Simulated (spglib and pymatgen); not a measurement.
NaIO3 structure problem

Space group Pnma (No. 62); a = 6.373 Å, b = 8.007 Å, c = 5.713 Å, α = β = γ = 90.00°

| atom | site | symmetry | x | y | z |
|---|---|---|---|---|---|
| Na | 4b | -1 | 0.0000 | 0.0000 | 0.5000 |
| I | 4c | .m. | 0.0090 | 0.2500 | 0.0113 |
| O | 8d | 1 | 0.1648 | 0.0818 | 0.1364 |
| O | 4c | .m. | 0.0944 | 0.2500 | 0.7100 |

List the spots of the zero-order Laue zone for the beam along [001].

one of each Friedel pair, out to 0.70 1/Å (kinematic intensities, thin crystal, no double diffraction; above 0.5 % of the strongest):

```json
[
 {"hkl": "020", "g (1/Å)": "0.250", "d (Å)": "4.004", "I (%)": "48"},
 {"hkl": "200", "g (1/Å)": "0.314", "d (Å)": "3.186", "I (%)": "100"},
 {"hkl": "210", "g (1/Å)": "0.338", "d (Å)": "2.961", "I (%)": "17"},
 {"hkl": "2 -1 0", "g (1/Å)": "0.338", "d (Å)": "2.961", "I (%)": "17"},
 {"hkl": "220", "g (1/Å)": "0.401", "d (Å)": "2.493", "I (%)": "48"},
 {"hkl": "2 -2 0", "g (1/Å)": "0.401", "d (Å)": "2.493", "I (%)": "48"},
 {"hkl": "040", "g (1/Å)": "0.500", "d (Å)": "2.002", "I (%)": "59"},
 {"hkl": "240", "g (1/Å)": "0.590", "d (Å)": "1.695", "I (%)": "55"},
 {"hkl": "2 -4 0", "g (1/Å)": "0.590", "d (Å)": "1.695", "I (%)": "55"},
 {"hkl": "400", "g (1/Å)": "0.628", "d (Å)": "1.593", "I (%)": "15"},
 {"hkl": "410", "g (1/Å)": "0.640", "d (Å)": "1.563", "I (%)": "0.8"},
 {"hkl": "4 -1 0", "g (1/Å)": "0.640", "d (Å)": "1.563", "I (%)": "0.8"},
 {"hkl": "420", "g (1/Å)": "0.676", "d (Å)": "1.480", "I (%)": "9.0"},
 {"hkl": "4 -2 0", "g (1/Å)": "0.676", "d (Å)": "1.480", "I (%)": "9.0"},
 {"hkl": "250", "g (1/Å)": "0.699", "d (Å)": "1.431", "I (%)": "5.8"},
 {"hkl": "2 -5 0", "g (1/Å)": "0.699", "d (Å)": "1.431", "I (%)": "5.8"}
]
```

Structure: Materials Project mp-22989, relaxed with DFT. Worked out with spglib and pymatgen to 0.01 Å.
